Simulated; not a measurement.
Subject: the energy of the reaction between neutral defects in AlN (wurtzite, P6₃mc). Reaction: cell B + Mg (hcp) → cell A + Be (hcp). Negative: the products are lower in energy.

Cell A: a supercell of 72 sites of AlN (wurtzite, P6₃mc) with Mg on an Al site (4 N at 2.04–2.06 Å); partly filled levels (a metallic host or states in the gap) with PBE; an odd number of electrons; spin state with PBE: net moment 0.9 μB a cell, k-point mesh 3×3×2.
```xyz
72
Lattice="9.3893 0.0000 0.0000 -4.6946 8.1314 0.0000 0.0000 0.0000 10.0348" Properties=species:S:1:pos:R:3 pbc="T T T"
Al     1.5595     0.8992     2.5024
Al    -0.0007     1.8065     5.0121
N      1.5549     0.8992     4.4095
N     -0.0021     1.8058     1.9074
Al     1.5616     0.8961     7.5257
Al     0.0000     1.8070    10.0293
N      1.5643     0.9026     9.4419
N     -0.0009     1.8064     6.9297
Al    -0.0064     3.6114     2.5024
Al    -1.5649     4.5165     5.0137
N     -0.0087     3.6075     4.4095
N     -1.5649     4.5199     1.9078
Al    -0.0080     3.6148     7.5257
Al    -1.5649     4.5187    10.0303
N     -0.0011     3.6139     9.4419
N     -1.5649     4.5174     6.9272
Al    -1.5649     6.3244     2.5053
Al    -3.1306     7.2284     5.0137
N     -1.5649     6.3244     4.4208
N     -3.1276     7.2266     1.9078
Al    -1.5649     6.3244     7.5186
Al    -3.1287     7.2272    10.0303
N     -1.5649     6.3244     9.4340
N     -3.1298     7.2279     6.9272
Al     4.7000     0.8992     2.5024
Al     3.1298     1.7908     4.9992
N      4.7046     0.8992     4.4095
N      3.1298     1.7947     1.9326
Al     4.6979     0.8961     7.5257
Al     3.1298     1.8053    10.0480
N      4.6952     0.9026     9.4419
N      3.1298     1.6756     6.8804
Al     3.1298     3.6139     2.4945
Al     1.5508     4.5255     4.9992
N      3.1298     3.6139     4.4275
N      1.5542     4.5236     1.9326
Mg     3.1298     3.6139     7.5096
Al     1.5635     4.5182    10.0480
N      3.1298     3.6139     9.5708
N      1.4512     4.5831     6.8804
Al     1.5638     6.3312     2.5024
Al     0.0008     7.2284     5.0137
N      1.5661     6.3351     4.4095
N     -0.0021     7.2266     1.9078
Al     1.5602     6.3309     7.5257
Al    -0.0011     7.2272    10.0303
N      1.5644     6.3253     9.4419
N      0.0000     7.2279     6.9272
Al     7.8244     0.9035     2.5048
Al     6.2602     1.8065     5.0121
N      7.8244     0.9035     4.4195
N      6.2616     1.8058     1.9074
Al     7.8244     0.9035     7.5206
Al     6.2595     1.8070    10.0293
N      7.8244     0.9035     9.4349
N      6.2604     1.8064     6.9297
Al     6.2659     3.6114     2.5024
Al     4.7087     4.5255     4.9992
N      6.2682     3.6075     4.4095
N      4.7053     4.5236     1.9326
Al     6.2675     3.6148     7.5257
Al     4.6961     4.5182    10.0480
N      6.2606     3.6139     9.4419
N      4.8084     4.5831     6.8804
Al     4.6957     6.3312     2.5024
Al     3.1298     7.2287     5.0121
N      4.6934     6.3351     4.4095
N      3.1298     7.2303     1.9074
Al     4.6994     6.3309     7.5257
Al     3.1298     7.2279    10.0293
N      4.6952     6.3253     9.4419
N      3.1298     7.2289     6.9297
```

Cell B: a supercell of 72 sites of AlN (wurtzite, P6₃mc) with Be on an Al site (4 N at 1.82–1.94 Å); partly filled levels (a metallic host or states in the gap) with PBE; an odd number of electrons; spin state with PBE: no moments, k-point mesh 3×3×2.
```yaml
crystal:
  lattice:
    - [9.38928, 0.00000, 0.00000]
    - [-4.69464, 8.13136, 0.00000]
    - [0.00000, 0.00000, 10.03480]
  atoms:
    - { symbol: Al, position: [0.22287, 0.11139, 0.24935] }
    - { symbol: Al, position: [0.11118, 0.22226, 0.49979] }
    - { symbol: N, position: [0.22330, 0.11164, 0.44113] }
    - { symbol: N, position: [0.11128, 0.22231, 0.19086] }
    - { symbol: Al, position: [0.22529, 0.11426, 0.74900] }
    - { symbol: Al, position: [0.11126, 0.22229, 0.99930] }
    - { symbol: N, position: [0.22175, 0.11087, 0.94061] }
    - { symbol: N, position: [0.11064, 0.22199, 0.69049] }
    - { symbol: Al, position: [0.22287, 0.44481, 0.24935] }
    - { symbol: Al, position: [0.11116, 0.55565, 0.50019] }
    - { symbol: N, position: [0.22330, 0.44499, 0.44113] }
    - { symbol: N, position: [0.11105, 0.55542, 0.19074] }
    - { symbol: Al, position: [0.22529, 0.44436, 0.74900] }
    - { symbol: Al, position: [0.11104, 0.55541, 0.99909] }
    - { symbol: N, position: [0.22175, 0.44421, 0.94061] }
    - { symbol: N, position: [0.11080, 0.55494, 0.69108] }
    - { symbol: Al, position: [0.22222, 0.77778, 0.24971] }
    - { symbol: Al, position: [0.11116, 0.88884, 0.50019] }
    - { symbol: N, position: [0.22222, 0.77778, 0.44056] }
    - { symbol: N, position: [0.11105, 0.88895, 0.19074] }
    - { symbol: Al, position: [0.22222, 0.77778, 0.74946] }
    - { symbol: Al, position: [0.11104, 0.88896, 0.99909] }
    - { symbol: N, position: [0.22222, 0.77778, 0.94077] }
    - { symbol: N, position: [0.11080, 0.88920, 0.69108] }
    - { symbol: Al, position: [0.55519, 0.11139, 0.24935] }
    - { symbol: Al, position: [0.44579, 0.22491, 0.50307] }
    - { symbol: N, position: [0.55501, 0.11164, 0.44113] }
    - { symbol: N, position: [0.44458, 0.22250, 0.18896] }
    - { symbol: Al, position: [0.55564, 0.11426, 0.74900] }
    - { symbol: Al, position: [0.44523, 0.22379, 0.99522] }
    - { symbol: N, position: [0.55579, 0.11087, 0.94061] }
    - { symbol: N, position: [0.44847, 0.23028, 0.69403] }
    - { symbol: Al, position: [0.55556, 0.44444, 0.24765] }
    - { symbol: Al, position: [0.44579, 0.55421, 0.50307] }
    - { symbol: N, position: [0.55556, 0.44444, 0.43859] }
    - { symbol: N, position: [0.44458, 0.55542, 0.18896] }
    - { symbol: Be, position: [0.55556, 0.44444, 0.74508] }
    - { symbol: Al, position: [0.44523, 0.55477, 0.99522] }
    - { symbol: N, position: [0.55556, 0.44444, 0.93865] }
    - { symbol: N, position: [0.44847, 0.55153, 0.69403] }
    - { symbol: Al, position: [0.55519, 0.77713, 0.24935] }
    - { symbol: Al, position: [0.44435, 0.88884, 0.50019] }
    - { symbol: N, position: [0.55501, 0.77670, 0.44113] }
    - { symbol: N, position: [0.44458, 0.88895, 0.19074] }
    - { symbol: Al, position: [0.55564, 0.77471, 0.74900] }
    - { symbol: Al, position: [0.44459, 0.88896, 0.99909] }
    - { symbol: N, position: [0.55579, 0.77825, 0.94061] }
    - { symbol: N, position: [0.44506, 0.88920, 0.69108] }
    - { symbol: Al, position: [0.88889, 0.11111, 0.24958] }
    - { symbol: Al, position: [0.77774, 0.22226, 0.49979] }
    - { symbol: N, position: [0.88889, 0.11111, 0.44025] }
    - { symbol: N, position: [0.77769, 0.22231, 0.19086] }
    - { symbol: Al, position: [0.88889, 0.11111, 0.74968] }
    - { symbol: Al, position: [0.77771, 0.22229, 0.99930] }
    - { symbol: N, position: [0.88889, 0.11111, 0.94097] }
    - { symbol: N, position: [0.77801, 0.22199, 0.69049] }
    - { symbol: Al, position: [0.88861, 0.44481, 0.24935] }
    - { symbol: Al, position: [0.77509, 0.55421, 0.50307] }
    - { symbol: N, position: [0.88836, 0.44499, 0.44113] }
    - { symbol: N, position: [0.77750, 0.55542, 0.18896] }
    - { symbol: Al, position: [0.88574, 0.44436, 0.74900] }
    - { symbol: Al, position: [0.77621, 0.55477, 0.99522] }
    - { symbol: N, position: [0.88913, 0.44421, 0.94061] }
    - { symbol: N, position: [0.76972, 0.55153, 0.69403] }
    - { symbol: Al, position: [0.88861, 0.77713, 0.24935] }
    - { symbol: Al, position: [0.77774, 0.88882, 0.49979] }
    - { symbol: N, position: [0.88836, 0.77670, 0.44113] }
    - { symbol: N, position: [0.77769, 0.88872, 0.19086] }
    - { symbol: Al, position: [0.88574, 0.77471, 0.74900] }
    - { symbol: Al, position: [0.77771, 0.88874, 0.99930] }
    - { symbol: N, position: [0.88913, 0.77825, 0.94061] }
    - { symbol: N, position: [0.77801, 0.88936, 0.69049] }
```

Reference: Be (hcp, P6₃/mmc), 2 atoms in the cell, k-point mesh 30×30×16 on the run's own vectors. Conventional cell: a = b = 2.2641 Å, c = 3.5626 Å, α = β = 90.00°, γ = 120.00°.

Reference: Mg (hcp, P6₃/mmc), 2 atoms in the cell, k-point mesh 24×24×12 on the run's own vectors. Conventional cell: a = b = 3.1950 Å, c = 5.1963 Å, α = β = 90.00°, γ = 120.00°.

Computed with an electronic-structure code (plane waves, PAW), its PAW set soft_1, cutoff 500 eV. The structures are at rest with PBE, within the held lattices; other levels are single points on them. Neutral cells; Fermi-Dirac smearing of at most 0.10 eV in the solids, energies taken to zero width. The lattices are those relaxed with PBE, so at other levels the solids can be strained. Larger cells are relaxed from a start prepared with the learned potential CHGNet, on a coarser mesh till forces fall under 0.03 eV/Å, which some starts already meet. A dispersion term (D3(BJ), or D4 for r2SCAN) was computed beside these levels and is taken off wherever the name lacks it. Space groups of crystals are read within 0.01 Å. No zero-point or thermal terms. No structure search was made; lower ones may exist. Spin states are those reached from the starting moments, not proven ground states. Values are for these cell sizes.

Q: Estimate the value that r2SCAN returns for this input.

A: -0.20 eV, for cell B + Mg (hcp) → cell A + Be (hcp).

The program is a quantum-chemistry and plane-wave code.
